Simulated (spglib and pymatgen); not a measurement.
Simulated powder pattern, Co Kα, λ = 1.79026 Å (kinematic, ideal powder, no thermal factors, no anomalous dispersion; the 14 strongest lines at most, above 1 %, up to 2θ = 90°):

```csv
2θ (°),I/Imax (%)
36.13,8.4
40.73,12
41.04,13
47.21,6.7
50.18,35
50.99,39
52.53,11
54.34,100
56.30,10
56.54,78
61.32,15
62.27,8.4
70.04,9.1
82.27,11
```

Pick the candidate that matches the pattern.
A. Ni5P2, P6₃cm (No. 185), a = b = 6.5474 Å, c = 12.2396 Å, α = β = 90.00°, γ = 120.00°
B. ZnP2, P4₁2₁2 (No. 92), a = b = 5.0344 Å, c = 18.3677 Å, α = β = γ = 90.00°
C. TiNi, P-3 (No. 147), a = b = 7.2189 Å, c = 5.3125 Å, α = β = 90.00°, γ = 120.00°
D. P2O5, Pnma (No. 62), a = 9.1916 Å, b = 4.8900 Å, c = 7.2068 Å, α = β = γ = 90.00°

A, Ni5P2, P6₃cm (No. 185), a = b = 6.5474 Å, c = 12.2396 Å, α = β = 90.00°, γ = 120.00°

Other candidates: TiNi, DFT-relaxed, Materials Project mp-2716; ZnP2, DFT-relaxed, Materials Project mp-2782; P2O5, DFT-relaxed, Materials Project mp-2173.

Coordinates from mp-1200923 of the Materials Project (computed, not measured). Analysis: spglib and pymatgen, 0.01 Å.
